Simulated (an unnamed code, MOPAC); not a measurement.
Complex: CH5NSe (SMILES C[Se]N) (first 8 atoms) with CH4 (SMILES C); geometry from B3LYP-D3(BJ)/def2-TZVP, rigid monomers moved along the line of their centres of mass till N3···H13 is 3.21 Å.
(charge 0, multiplicity 1):
```
atom    x (Å)    y (Å)    z (Å)
----  -------  -------  -------
C     -1.5147  -0.5755  -0.8686
Se    -1.0160  -0.3729   1.0252
N      0.7173  -1.0390   1.0469
H     -1.4872  -1.6245  -1.1563
H     -2.5343  -0.2007  -0.9625
H     -0.8530   0.0149  -1.4988
H      0.7408  -2.0110   0.7644
H      1.3270  -0.4958   0.4482
C      0.1496   0.0106   4.9986
H     -0.1087   1.0442   4.7704
H      0.7030  -0.0265   5.9367
H     -0.7637  -0.5760   5.0927
H      0.7581  -0.3959   4.1923
```

Interaction energies are E(AB) − E(A) − E(B) at the monomers' geometry in the complex; basis-set methods are counterpoise corrected.

Frozen-core correlation. Filled d and f shells under p-block atoms count as core. The state that PM3 reach isn't checked.

Run with the unnamed code (Gaussian basis) for Hartree–Fock, density functionals and correlated methods; MOPAC for PM3 (differences of heats of formation). Each number belongs to the level named beside it.

Task: Give the interaction energy at the level SCS-MP2/aug-cc-pVDZ.

Result: -26 meV

Task: Predict the interaction energy from CCSD(T)/aug-cc-pVDZ.

Result: -34 meV

Task: What interaction energy does PM3 give?

Result: -11 meV

The unnamed code is a first-principles code.
